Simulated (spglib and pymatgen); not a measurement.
YbGa₂Ni structure problem

The cell below is in an arbitrary setting: basis, origin, orientation and order of atoms are not standard.

```
YbGa2Ni
1.0
    2.04709     4.77557     6.95543
    0.00000     0.00000     6.95543
    4.09418     0.00000     6.95543
Ga Ni Yb
4 2 2
Direct
  0.12785   0.27431   0.04909
  0.71713   0.87157   0.75445
  0.71713   0.47967   0.75445
  0.12785   0.66621   0.04909
  0.99855   0.03491   0.61374
  0.84643   0.11097   0.18980
  0.55655   0.75591   0.33474
  0.28843   0.38997   0.46880
```

Question: Determine the space group and list the independent atoms.

Answer: Orthorhombic, point group mmm, Pearson symbol oS16; the primitive cell holds 8 atoms. Sites, in one of the equivalent choices of origin:

Space group Cmcm (No. 63); a = 4.094 Å, b = 9.551 Å, c = 6.955 Å, α = β = γ = 90.00°

```json
[
 {"atom": "Yb", "site": "4c", "symmetry": "m2m", "x": "0.0000", "y": "0.5670", "z": "0.2500"},
 {"atom": "Ga", "site": "8f", "symmetry": "m..", "x": "0.0000", "y": "0.1473", "z": "0.5541"},
 {"atom": "Ni", "site": "4c", "symmetry": "m2m", "x": "0.0000", "y": "0.2880", "z": "0.2500"}
]
```

Coordinates from mp-1078497 of the Materials Project (computed, not measured). Worked out with spglib and pymatgen to 0.01 Å.
